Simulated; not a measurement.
Input (PBE0/6-31G*):

Input for the program:
```yaml
crystal:
  periodic: [false, false, false]
  atoms:
    - {symbol: B, position_ang: [-0.00000000, -0.00000000, -0.81583074]}
    - {symbol: N, position_ang: [0.00000000, 0.00000000, 0.38359459]}
    - {symbol: H, position_ang: [0.00000000, 0.00000000, 1.39399155]}
basis:
  gaussian:
    orbitals: 6-31G*
hamiltonian:
  xc: {name: PBE0}
total_charge: 1
```

End of the output:

```
integrals: 0.00 GiB planned
375 factors; their error is unknown
mean field: 0.06 GiB planned
mean field evaluation 1: about -2144.3368 eV, gradient 9.9e1 eV
mean field evaluation 2: about -2020.5210 eV, gradient 1.9e2 eV
mean field evaluation 4: about -2165.1744 eV, gradient 8.3e0 eV
mean field evaluation 8: about -2165.3263 eV, gradient 1.6e-1 eV
mean field -2165.32595235 eV, -79.5742610383 hartree, gradient 5.7e-5 eV, S^2 0.000000; 0 other end points of the search recorded, 0 dependent functions left out
reference -2165.32596561 eV, -79.5742615255 hartree; 6, 6 occupied and 26, 26 virtual orbitals, 375 factors
Total energy: -2165.32596561 eV, -79.5742615255 hartree
```
